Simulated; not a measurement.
AlH2 (SMILES [AlH2]), charge 0, multiplicity 2, relaxed at each level with the program; harmonic frequencies from differences of analytic forces, average atomic masses, frozen cores. Open shells are unrestricted.

Question: Give the equilibrium geometry, the harmonic frequencies and the zero-point energy at MP2/cc-pV(T+d)Z.

Answer: 
(charge 0, multiplicity 2):
```xyz
3

Al     0.000     0.103     0.000
H     -1.362    -0.714     0.000
H      1.365    -0.708     0.000
```
Frequencies (cm⁻¹): 790, 1904, 1930. Zero-point energy 6.61 kcal/mol.

Question: Give the equilibrium geometry, the harmonic frequencies and the zero-point energy at CCSD(T)/cc-pV(T+d)Z.

Answer: 
(charge 0, multiplicity 2):
| atom | x (Å) | y (Å) | z (Å) |
|---|---|---|---|
| Al | -0.0002 | 0.1055 | 0.0000 |
| H | -1.3695 | -0.7153 | 0.0000 |
| H | 1.3724 | -0.7096 | 0.0000 |
Frequencies (cm⁻¹): 770, 1844, 1878. Zero-point energy 6.42 kcal/mol.
